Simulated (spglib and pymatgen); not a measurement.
Simulated powder pattern, Cu Kα1, λ = 1.54056 Å (kinematic, ideal powder, no thermal factors, no anomalous dispersion; the 14 strongest lines at most, above 1 %, up to 2θ = 90°):

| 2θ (°) | I/Imax (%) |
|---|---|
| 14.03 | 100 |
| 19.90 | 12 |
| 24.43 | 41 |
| 28.28 | 9.9 |
| 31.71 | 9.2 |
| 34.82 | 12 |
| 43.00 | 5.4 |
| 47.80 | 3.4 |
| 52.27 | 12 |
| 62.44 | 5.3 |
| 69.92 | 6.0 |
| 73.52 | 3.6 |
| 75.30 | 3.8 |
| 78.81 | 6.3 |

Q: Which structure gives this pattern?
(A) SiO2, I-43m (No. 217), a = b = c = 8.9170 Å, α = β = γ = 90.00°
(B) SiO2, R-3, hexagonal axes (No. 148), a = b = 12.4918 Å, c = 7.1125 Å, α = β = 90.00°, γ = 120.00°
(C) SiO2, P2₁3 (No. 198), a = b = c = 7.0818 Å, α = β = γ = 90.00°
(D) SiO2, P2₁2₁2₁ (No. 19), a = 6.8758 Å, b = 7.0117 Å, c = 7.0126 Å, α = β = γ = 90.00°

A: A, SiO2, I-43m (No. 217), a = b = c = 8.9170 Å, α = β = γ = 90.00°

Other candidates: SiO2, DFT-relaxed, Materials Project mp-559550; SiO2, DFT-relaxed, Materials Project mp-556961; SiO2, DFT-relaxed, Materials Project mp-8059.

Coordinates from mp-1188220 of the Materials Project (computed, not measured). Worked out with spglib and pymatgen to 0.01 Å.
